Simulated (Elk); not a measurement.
# Optical conductivity and Kerr rotation of MnZn, part 2 of 2

Aim: the polar Kerr rotation of MnZn from the optical conductivity tensor.

Elk 11.2.3 (patched build); PBE; all-electron APW+lo, Dirac cores, scalar-relativistic bands with second-variational spin-orbit coupling.

So far. Step 2 (Self-consistent run): After 23 cycles the largest moment stands at 3.26 μB.

**4. Optics with a broadening of 0.49 eV**

The broadening stands for the lifetime of the excited states; it lowers and widens the peaks.

Input file elk.in:

```
tasks
  121
  122

xctype
  20

rgkmax
  7.0

nempty
  14

swidth
  0.018

reducebf
  0.5

epsengy
  1e-05

maxscl
  100

lmaxi
  3

spinpol
  .true.

spinorb
  .true.

cmagz
  .true.

intraband
  .true.

sppath
  './'

avec
  5.80145920260 0.00000000000 0.00000000000
  0.00000000000 5.80145920260 0.00000000000
  0.00000000000 0.00000000000 5.80145920260

atoms
  2
  'Mn.in'
  1
  0.0000000000 0.0000000000 0.0000000000   0.000000 0.000000 -0.000105
  'Zn.in'
  1
  0.5000000000 0.5000000000 0.5000000000   0.000000 0.000000 0.000000

ngridk
  13 13 13

wplot
  240 100 0
  0.00000 0.30000

optcomp
  1 1
  1 2
  3 3
```

Started as:

```bash
$ OMP_NUM_THREADS=2 elk
```

Output:

```text
┌─────────────────────────────────┐
│ Elk code version 11.2.3 started │
└─────────────────────────────────┘

Info(readinput): the functional depends on the density's gradient
 muffin-tin radial points multiplied by    2.00000
 (not where nrmtscf is given)

┌────────────────────┐
│ Current task : 121 │
└────────────────────┘

Info(dielectric):
 dielectric tensor written to EPSILON_ij.OUT
 optical conductivity written to SIGMA_ij.OUT
 plasma frequency written to PLASMA_ij.OUT
 for components
  i = 1, j = 1
  i = 1, j = 2
  i = 3, j = 3

┌────────────────────┐
│ Current task : 122 │
└────────────────────┘

Warning(chksvso): spin-orbit splittings by the second variation are low [figures from our tests cut]: local-orbitals by j (lorbdm 7 and 8, zora) mend levels alone

Info(dielectric):
 dielectric tensor written to EPSILON_ij.OUT
 optical conductivity written to SIGMA_ij.OUT
 plasma frequency written to PLASMA_ij.OUT
 for components
  i = 1, j = 1
  i = 1, j = 2

Info(moke):
 complex Kerr angle in degrees written to KERR.OUT

┌──────────────────┐
│ Elk code stopped │
└──────────────────┘
```

Elapsed: 67 s, on 2 threads of Intel Xeon 6975P-C (Granite Rapids), shared host; peak memory 0.05 GiB.

Intraband term included. Polar Kerr angle against photon energy; values in degrees:

```
photon energy (eV)  rotation  ellipticity
               0.0         0            0
               0.2    0.0137      -0.0270
               0.4    0.0150      -0.0524
               0.6    0.0196      -0.0857
               0.8    0.0349       -0.127
               1.0    0.0693       -0.171
               1.2     0.128       -0.204
               1.4     0.203       -0.212
               1.6     0.277       -0.191
               1.8     0.343       -0.145
               2.0     0.388      -0.0770
               2.2     0.407     -0.00170
               2.4     0.405       0.0698
               2.6     0.388        0.136
               2.8     0.359        0.200
               3.0     0.306        0.261
               3.2     0.228        0.296
               3.4     0.151        0.292
               3.6    0.0953        0.266
               3.8    0.0591        0.233
               4.0    0.0382        0.200
               4.2    0.0286        0.173
               4.4    0.0264        0.151
               4.6    0.0267        0.139
               4.8    0.0208        0.131
               5.0    0.0116        0.120
               5.2   0.00567        0.104
               5.4   0.00489       0.0876
               5.6   0.00813       0.0745
               5.8    0.0114       0.0663
               6.0    0.0115       0.0586
               6.2    0.0120       0.0483
               6.4    0.0158       0.0380
               6.6    0.0211       0.0297
               6.8    0.0292       0.0246
               7.0    0.0326       0.0293
               7.2    0.0182       0.0303
               7.4   -3.2e-4      0.00667
               7.6   0.00568      -0.0351
               7.8    0.0414      -0.0632
               8.0    0.0781      -0.0607
```

Intraband term included. Table of optical conductivity by photon energy:

```
photon energy (eV)  Re sigma xx (S/cm)  Im sigma xx (S/cm)  Re sigma xy (S/cm)  Im sigma xy (S/cm)  Re sigma zz (S/cm)  Im sigma zz (S/cm)
              0.00               10695                   0                -102                   0               10642                   0
              0.25                8963                3114               -98.4               -12.4                8925                3090
              0.50                6552                3580               -94.0               -18.8                6533                3555
              0.75                5265                2997               -95.0               -22.6                5255                2977
              1.00                4732                2472                -102               -32.9                4725                2457
              1.25                4415                2139                -104               -54.7                4409                2126
              1.50                4184                1845               -92.2               -75.2                4178                1833
              1.75                4070                1581               -76.8               -90.1                4064                1571
              2.00                4019                1422               -55.8                -102                4014                1412
              2.25                3902                1300               -31.4                -102                3898                1291
              2.50                3794                1085               -14.8               -94.9                3790                1076
              2.75                3778                 836               -3.73               -89.0                3774                 827
              3.00                3861                 575                7.68               -84.5                3858                 567
              3.25                4075                 383                20.7               -76.6                4072                 375
              3.50                4316                 338                29.9               -63.0                4312                 331
              3.75                4464                 348                31.7               -48.8                4460                 339
              4.00                4623                 279                28.5               -39.1                4622                 268
              4.25                4914                 261                25.5               -34.0                4915                 252
              4.50                5182                 396                23.7               -30.7                5183                 389
              4.75                5366                 524                23.8               -28.2                5367                 517
              5.00                5586                 600                24.1               -23.9                5587                 595
              5.25                5981                 675                22.7               -20.2                5982                 670
              5.50                6608                1074                22.0               -17.6                6610                1071
              5.75                6961                2034                22.2               -14.2                6961                2031
              6.00                6637                2976                20.5               -8.68                6636                2973
              6.25                6089                3477                15.4               -5.32                6088                3474
              6.50                5652                3753                10.9               -5.45                5651                3750
              6.75                5247                4000                8.48               -6.97                5245                3997
              7.00                4801                4153                9.80               -6.94                4800                4150
              7.25                4408                4170                7.41               -1.17                4406                4166
              7.50                4143                4166               -3.15              -0.667                4143                4162
              7.75                3904                4234               -9.55               -11.2                3904                4231
              8.00                3607                4318               -4.21               -20.2                3607                4315
```

**5. Optics with a broadening of 0.11 eV**

The broadening stands for the lifetime of the excited states; it lowers and widens the peaks.

elk.in, as its differences from that of step 4:

```diff
@@ -14,3 +14,3 @@
 swidth
-  0.018
+  0.004
```

Started as:

```bash
$ OMP_NUM_THREADS=2 elk
```

Output:

```text
┌─────────────────────────────────┐
│ Elk code version 11.2.3 started │
└─────────────────────────────────┘

Info(readinput): the functional depends on the density's gradient
 muffin-tin radial points multiplied by    2.00000
 (not where nrmtscf is given)

┌────────────────────┐
│ Current task : 121 │
└────────────────────┘

Info(dielectric):
 dielectric tensor written to EPSILON_ij.OUT
 optical conductivity written to SIGMA_ij.OUT
 plasma frequency written to PLASMA_ij.OUT
 for components
  i = 1, j = 1
  i = 1, j = 2
  i = 3, j = 3

┌────────────────────┐
│ Current task : 122 │
└────────────────────┘

Warning(chksvso): spin-orbit splittings by the second variation are low [figures from our tests cut]: local-orbitals by j (lorbdm 7 and 8, zora) mend levels alone

Info(dielectric):
 dielectric tensor written to EPSILON_ij.OUT
 optical conductivity written to SIGMA_ij.OUT
 plasma frequency written to PLASMA_ij.OUT
 for components
  i = 1, j = 1
  i = 1, j = 2

Info(moke):
 complex Kerr angle in degrees written to KERR.OUT

┌──────────────────┐
│ Elk code stopped │
└──────────────────┘
```

Wall time 67 s (2 threads); peak memory 0.05 GiB.

Intraband term included. The polar Kerr angle by photon energy; values in degrees:

```
photon energy (eV)  rotation  ellipticity
               0.0         0            0
               0.2  -0.00567      -0.0147
               0.4   -0.0338      -0.0500
               0.6   -0.0376       -0.105
               0.8   -0.0289       -0.213
               1.0   -0.0121       -0.269
               1.2     0.152       -0.476
               1.4     0.394       -0.340
               1.6     0.411       -0.352
               1.8     0.520       -0.225
               2.0     0.659      0.00190
               2.2     0.595       0.0937
               2.4     0.535        0.205
               2.6     0.501        0.275
               2.8     0.468        0.267
               3.0     0.480        0.574
               3.2     0.140        0.620
               3.4   -0.0369        0.485
               3.6   -0.0147        0.294
               3.8   -0.0679        0.344
               4.0   -0.0466        0.131
               4.2   -0.0411        0.231
               4.4   -0.0468       0.0665
               4.6    0.0717        0.161
               4.8   -7.6e-4        0.147
               5.0   -0.0565        0.154
               5.2   -0.0663       0.0733
               5.4   -0.0644        0.131
               5.6    4.3e-4       0.0263
               5.8    0.0191       0.0724
               6.0   -0.0197       0.0838
               6.2  -0.00638       0.0438
               6.4  -0.00869      -0.0438
               6.6   -0.0202       0.0668
               6.8   -0.0190       -0.123
               7.0     0.144       0.0634
               7.2    0.0437        0.184
               7.4    -0.171        0.137
               7.6    -0.189       -0.160
               7.8    0.0273       -0.290
               8.0     0.294       -0.163
```

**6. The strongest peak**

The largest local extreme of the rotation above 0.5 eV, for majority spin along +z:

```
broadening (eV)  energy (eV)  rotation (°)  ellipticity (°)  rotation at 1.96 eV (°)
           0.49         2.28         0.408            0.027                    0.381
           0.11         1.94         0.687           -0.097                    0.682
```

**7. Outcome**

```yaml
net_spin_moment: 3.21 μB a cell
strongest_peak_above_0p5_ev: 0.41° at 2.3 eV
rotation_at_1p96_ev: 0.38°
```

**Reading.** Above 0.5 eV the rotation peaks at 2.28 eV, with 0.41° for majority spin along +z at a broadening of 0.49 eV. The run's majority spin points along +z; the magnetisation points the other way, and the angle changes sign with it. The intraband term is included. These are independent-particle spectra on a 13×13×13 mesh, not shown converged.

[Logs and program files are shortened in this print: banners, set-up blocks, solver, clock and traceback lines can be left out without a mark of their own.]

[Logs are printed without paths, hosts, clocks, repeated set-up lines and the standing remarks that a program may print on its own settings, such as how far it seeks lower states.]

[Hosts, paths, dates, database ids (printed as entryN), source tags and the programs' standing remarks are cut or masked in the printed files.]

[Where a cell is said to come from a database of computed structures, the database is the Materials Project.]
